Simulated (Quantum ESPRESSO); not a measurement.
**How field gradients follow strain in K$_{2}$NaBiCl$_{6}$ (Fm-3m)**

```yaml
crystal:
  lattice:
    - [0.00000, 5.44878, 5.44878]
    - [5.44878, 0.00000, 5.44878]
    - [5.44878, 5.44878, 0.00000]
  atoms:
    - { symbol: K, position: [0.75000, 0.75000, 0.75000] }
    - { symbol: K, position: [0.25000, 0.25000, 0.25000] }
    - { symbol: Na, position: [0.50000, 0.50000, 0.50000] }
    - { symbol: Bi, position: [0.00000, 0.00000, 0.00000] }
    - { symbol: Cl, position: [0.75151, 0.24849, 0.24849] }
    - { symbol: Cl, position: [0.24849, 0.75151, 0.75151] }
    - { symbol: Cl, position: [0.24849, 0.75151, 0.24849] }
    - { symbol: Cl, position: [0.75151, 0.24849, 0.75151] }
    - { symbol: Cl, position: [0.24849, 0.24849, 0.75151] }
    - { symbol: Cl, position: [0.75151, 0.75151, 0.24849] }
```
The cell was made here from a computed Materials Project entry: atoms relaxed in the unchanged cell (PBE without dispersion, pw.x of a modified build of Quantum ESPRESSO, symmetry kept). The parent is K2NaBiCl6 in Fm-3m; whether this form has been observed was not checked. Stability against distortions was not tested.

The last row's change in full: strained by +2 % along the cube axis and by -1 % across it, atoms relaxed (PBE, pw.x of Quantum ESPRESSO); the other rows go along the same path.

Method: field gradients by a PBE PAW density (pw.x of Quantum ESPRESSO, JTH datasets) with the all-electron reconstruction of Petrilli and co-workers, 30 Ha, k-mesh 4×4×4 through Γ. Values are those of the named site's first atom. Cores are frozen. Against all-electron runs on small test molecules, this scheme's |Vzz| missed by +10 % on K, −3 to −9 % on Cl. Na, Bi had no test against all-electron runs. Spin–orbit coupling is left out, a limit on Bi.

Unchanged cell: Vzz Na (a.u.) = 0.000, Vzz Bi (a.u.) = 0.000, Vzz Cl2 (a.u.) = 0.925.

Problem. How do these values move along the path (axial strain (%): -2, +2)?

Solution. 
| axial strain (%) | Vzz Na (a.u.) | Vzz Bi (a.u.) | Vzz Cl2 (a.u.) |
|---|---|---|---|
| -2 | -0.046 | -0.258 | 0.916 |
| 0 | 0.000 | 0.000 | 0.925 |
| +2 | 0.043 | 0.240 | 0.923 |

As single numbers, gradients under 0.02 a.u. lie near what cutoff and mesh leave (some 0.003 a.u. in our sweeps); these rows share cutoff and mesh counts, so their differences are steadier.
